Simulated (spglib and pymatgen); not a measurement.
**Rb₂NaRhF₆: a form to analyse**

An unreduced description of a crystal follows.

```yaml
crystal:
  lattice:
    - [-5.16438, -6.09995, 6.98196]
    - [2.94917, 0.63016, -5.33367]
    - [-0.34137, -3.73353, 9.92835]
  atoms:
    - { symbol: F, position: [0.24954, 0.12085, 0.99690] }
    - { symbol: F, position: [0.24954, 0.58761, 0.46366] }
    - { symbol: F, position: [0.71630, 0.52113, 0.46366] }
    - { symbol: F, position: [0.71630, 0.58761, 0.99690] }
    - { symbol: F, position: [0.24954, 0.05437, 0.46366] }
    - { symbol: F, position: [0.71630, 0.05437, 0.99690] }
    - { symbol: Na, position: [0.98292, 0.32099, 0.73028] }
    - { symbol: Rb, position: [0.23292, 0.57099, 0.98028] }
    - { symbol: Rb, position: [0.73292, 0.07099, 0.48028] }
    - { symbol: Rh, position: [0.48292, 0.82099, 0.23028] }
```

Question: Determine the space group and list the independent atoms.

Answer: Cubic, point group m-3m, Pearson symbol cF40; the primitive cell holds 10 atoms. Sites, in one of the equivalent choices of origin:

Space group Fm-3m (No. 225); a = 8.6652 Å, b = 8.6652 Å, c = 8.6652 Å, α = 90.00°, β = 90.00°, γ = 90.00°

```csv
atom,site,symmetry,x,y,z
Rb,8c,-43m,0.2500,0.2500,0.2500
Na,4b,m-3m,0.5000,0.5000,0.5000
Rh,4a,m-3m,0.0000,0.0000,0.0000
F,24e,4m.m,0.0000,0.0000,0.2334
```

Coordinates from mp-14038 of the Materials Project (computed, not measured). Analysis: spglib and pymatgen, 0.01 Å.
